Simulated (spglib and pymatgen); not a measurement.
```
CELL_PARAMETERS angstrom
      6.05861     0.00000     0.00000
     -0.00480     6.07197     0.00000
     -0.04988    -0.03690     8.56723
ATOMIC_POSITIONS crystal
  Ba 0.50440 0.52000 0.25000
  Ba 0.49560 0.48000 0.75000
  Sr 0.99400 0.02990 0.25260
  Sr 0.00600 0.97010 0.74740
  Nd 0.00000 0.50000 0.00000
  Nd 0.50000 0.00000 0.50000
  Sb 0.50000 0.00000 0.00000
  Sb 0.00000 0.50000 0.50000
  O  0.23870 0.19980 0.95740
  O  0.76130 0.80020 0.04260
  O  0.26080 0.70320 0.52580
  O  0.73920 0.29680 0.47420
  O  0.29640 0.74030 0.96590
  O  0.70360 0.25970 0.03410
  O  0.19440 0.23290 0.54050
  O  0.80560 0.76710 0.45950
  O  0.42160 0.99800 0.23040
  O  0.57840 0.00200 0.76960
  O  0.05700 0.46590 0.26910
  O  0.94300 0.53410 0.73090
```

**Question.** Convert this structure to an XYZ file.

**Answer.** 
```xyz
20
Lattice="6.0586 0.0000 0.0000 -0.0048 6.0720 0.0000 -0.0499 -0.0369 8.5672" Properties=species:S:1:pos:R:3 pbc="T T T"
Ba     3.0410     3.1482     2.1418
Ba     2.9629     2.8869     6.4254
Sr     6.0095     0.1722     2.1641
Sr    -0.0056     5.8628     6.4031
Nd    -0.0024     3.0360     0.0000
Nd     3.0044    -0.0184     4.2836
Sb     3.0293     0.0000     0.0000
Sb    -0.0273     3.0175     4.2836
O      1.3975     1.1779     8.2023
O      4.6065     4.8572     0.3650
O      1.5505     4.2504     4.5046
O      4.4534     1.7847     4.0626
O      1.7440     4.4594     8.2751
O      4.2599     1.5756     0.2921
O      1.1497     1.3942     4.6306
O      4.8542     4.6409     3.9366
O      2.5380     6.0513     1.9739
O      3.4659    -0.0163     6.5933
O      0.3297     2.8190     2.3054
O      5.6742     3.2161     6.2618
```

The structure is the DFT-relaxed one (GGA, GGA+U or r2SCAN) of Materials Project entry mp-1522133. (spglib and pymatgen; tolerance 0.01 Å.)
